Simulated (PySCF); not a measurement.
Constitutional and geometric isomers with formula C2H3NO. All species are isolated molecules in the gas phase. One relaxed conformer stands for each flexible species; it need not be the lowest. Strings in code marks are SMILES.

The HOMO from two functionals at the same geometries (B3LYP-D3(BJ)/def2-TZVP), both in PySCF: PBE-D3(BJ)/def2-TZVP and B3LYP-D3(BJ)/def2-TZVP. B3LYP has the VWN-RPA correlation part, as in Gaussian. 

| species | B3LYP-D3(BJ)/def2-TZVP (eV) |
|---|---|
| `[H]/N=C1/CO1` | -7.95 |
| `C(/C=N/[H])=O` (N–C–C–O torsion 180°) | -7.62 |
| `C(#CN)O` | -5.91 |
| `C(O)=C=N` | -5.99 |
| `COC#N` | -8.30 |
| `NC=C=O` | -6.61 |
| `C=NC=O` (C–N–C–O torsion 67°) | -7.52 |

What does PBE-D3(BJ)/def2-TZVP give for each?


- `[H]/N=C1/CO1`: -6.66
- `C(/C=N/[H])=O` (N–C–C–O torsion 180°): -6.22
- `C(#CN)O`: -4.84
- `C(O)=C=N`: -4.91
- `COC#N`: -7.10
- `NC=C=O`: -5.55
- `C=NC=O` (C–N–C–O torsion 67°): -6.17
Over these rows, drawn at random from the members with no instability flagged (it was tested for open shells, ions and some series alone), PBE minus B3LYP-D3(BJ): mean +1.21 eV, from +1.06 eV to +1.40 eV.
